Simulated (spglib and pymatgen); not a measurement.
Space group Pbcm (No. 57); a = 5.797 Å, b = 7.893 Å, c = 13.838 Å, α = 90.00°, β = 90.00°, γ = 90.00°

```json
[
 {"atom": "Ca", "site": "8e", "symmetry": "1", "x": "0.1408", "y": "0.6061", "z": "0.0991"},
 {"atom": "Ca", "site": "4d", "symmetry": "..m", "x": "0.3641", "y": "0.2560", "z": "0.2500"},
 {"atom": "Ga", "site": "4c", "symmetry": "2..", "x": "0.3723", "y": "0.2500", "z": "0.0000"},
 {"atom": "Ga", "site": "4d", "symmetry": "..m", "x": "0.1498", "y": "0.9062", "z": "0.2500"},
 {"atom": "Pd", "site": "8e", "symmetry": "1", "x": "0.6327", "y": "0.4677", "z": "0.0917"}
]
```

Primitive lattice vectors (Å):
```
 5.7968   0.0000   0.0000
 0.0000   7.8934   0.0000
 0.0000   0.0000  13.8385
```

### Question
Give the reciprocal lattice vectors (with 2π) and the volume of the Brillouin zone.

### Answer
rows in 1/Å:
```
1.0839  0.0000  0.0000
0.0000  0.7960  0.0000
0.0000  0.0000  0.4540
```

Zone volume 0.3917 Å⁻³.

### Question
Reduce the Γ-centred 6×4×3 Monkhorst–Pack mesh by symmetry and time reversal: how many points are left?

### Answer
24 of 72.

Structure: Materials Project mp-31480, relaxed with DFT. By spglib and pymatgen, symprec 0.01 Å.
